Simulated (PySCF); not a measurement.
Gas-phase reaction: SiHF₂ + SiH ⇌ SiF₂ + SiH₂

Energies from PySCF, thermal terms from the rigid-rotor harmonic-oscillator model, ideal gas at 1 bar. † marks an energy on the PBE0/def2-TZVP geometry and frequencies; other levels use their own. 6-31G* has spherical d functions here. Open shells (unrestricted): SiHF₂ (multiplicity 2), SiH (multiplicity 2, electronic degeneracy 4); the rest are closed-shell singlets. Spin-orbit splitting is ignored; it lowers the true energy and changes the entropy of SiH. SiHF₂: computed as isolated molecules; such fragments, hydroxides, amides, oligomers or adducts are transient or little studied in the gas. The harmonic model lacks anharmonicity and excited electronic states, which grow with temperature; levels with a mode under 35 cm⁻¹ are left out.

ΔH° and ΔS° at 298 K: HF/6-31G* -66 kJ, -6 J/K; PBE/def2-SVP -136 kJ, -6 J/K; PBE0/def2-QZVP† -120 kJ, -6 J/K; PBE0/def2-SVP† -124 kJ, -6 J/K; r2SCAN/def2-TZVP† -106 kJ, -6 J/K.

Problem. With the heat capacities included, give log10 K (1 bar) at 600, 800, 1000, 1200, 2500 K from HF/6-31G*, PBE/def2-SVP, PBE0/def2-QZVP†, PBE0/def2-SVP†, r2SCAN/def2-TZVP†.

Solution. 
| T (K) | HF/6-31G* | PBE/def2-SVP | PBE0/def2-QZVP† | PBE0/def2-SVP† | r2SCAN/def2-TZVP† |
|---|---|---|---|---|---|
| 600 | 5.4 | 11.5 | 10.1 | 10.5 | 8.9 |
| 800 | 4.0 | 8.5 | 7.5 | 7.8 | 6.6 |
| 1000 | 3.1 | 6.7 | 5.9 | 6.1 | 5.2 |
| 1200 | 2.5 | 5.5 | 4.8 | 5.0 | 4.2 |
| 2500 | 0.9 | 2.3 | 2.0 | 2.1 | 1.7 |
